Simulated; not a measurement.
Isomers of H4Si2, B3LYP-D3(BJ)/def2-TZVP minima from an xTB search, which can miss the lowest.
Isomer 1, SMILES [SiH2]=[SiH2] (charge 0, multiplicity 1):
```xyz
6

Si     1.05522    -0.00181     0.22746
Si    -1.05522     0.00185    -0.22746
H      1.83703     1.23819     0.03599
H      1.84885    -1.22026    -0.03905
H     -1.84895     1.22024     0.03906
H     -1.83694    -1.23821    -0.03600
```
Isomer 2, SMILES [SiH][SiH3] (charge 0, multiplicity 1):
```xyz
6

Si     1.6749    -0.7839    -0.3982
Si    -0.5832    -0.0484    -0.0726
H      2.1351     0.4154     0.4211
H     -0.7407     1.3264    -0.6232
H     -0.8803     0.0040     1.3858
H     -1.6058    -0.9135    -0.7130
```

Cores are frozen in the correlated methods.

Codes used: unnamed code (Gaussian basis) for Hartree–Fock, density functionals and correlated methods. Each number belongs to the level named beside it.

The energy of isomer 2 above isomer 1 is E(isomer 2) − E(isomer 1). Total energies (hartree):

```tsv
level	isomer 2	isomer 1
HF/cc-pV(T+d)Z	-580.1454522	-580.1432611
CCSD(T)/cc-pV(T+d)Z	-580.4338746	-580.4444112
HF/cc-pV(Q+d)Z	-580.1514750	-580.1497055
CCSD(T)/cc-pV(Q+d)Z	-580.4537481	-580.4654520
```

Q: Work out the energy of isomer 2 above isomer 1 at the basis-set limit: extrapolate the CCSD(T) correlation part as X⁻³, take Hartree–Fock from the larger set.

A: 
1. Differences (1 hartree = 627.509 kcal/mol): HF/cc-pV(T+d)Z -1.375; CCSD(T)/cc-pV(T+d)Z 6.612; HF/cc-pV(Q+d)Z -1.110; CCSD(T)/cc-pV(Q+d)Z 7.344.
2. Correlation parts, CCSD(T) less HF: 7.987 in cc-pV(T+d)Z (X = 3), 8.455 in cc-pV(Q+d)Z (X = 4).
3. Limit (4³·(8.455) − 3³·(7.987))/(4³ − 3³) = 8.796; with HF/cc-pV(Q+d)Z it gives 7.686.
Result: 7.69 kcal/mol, against 6.61 at CCSD(T)/cc-pV(T+d)Z. It is an estimate of this method's limit, not of the exact value.

The program is a quantum-chemistry and plane-wave code.
